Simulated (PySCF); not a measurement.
Gas-phase reaction: 2 (CH3)2NH + 2 HCN ⇌ 4 CH2NH + C2H4

Energies from PySCF, thermal terms from the rigid-rotor harmonic-oscillator model, ideal gas at 1 bar. † marks an energy on the PBE0/def2-TZVP geometry and frequencies; other levels use their own. MP2 and CCSD(T) freeze the core. 6-31G* has spherical d functions here. All species are closed-shell singlets. CH2NH: computed as isolated molecules; such fragments, hydroxides, amides, oligomers or adducts are transient or little studied in the gas. MP2 isn't extrapolated to the basis-set limit. CCSD(T) isn't extrapolated to the basis-set limit.

| level | ΔH°(298 K), kJ |
|---|---|
| BLYP/def2-TZVP† | 125 |
| CCSD(T)/def2-TZVPP† | ___ |
| HF/6-31G* | 203 |
| M06-2X/def2-TZVP† | ___ |
| MP2/def2-TZVPP† | 223 |
| PBE/def2-TZVP† | ___ |
| r2SCAN/def2-TZVP† | 175 |

Task: Complete the blanks.

Result: 
- CCSD(T)/def2-TZVPP†, ΔH°(298 K), kJ: 180
- M06-2X/def2-TZVP†, ΔH°(298 K), kJ: 198
- PBE/def2-TZVP†, ΔH°(298 K), kJ: 157
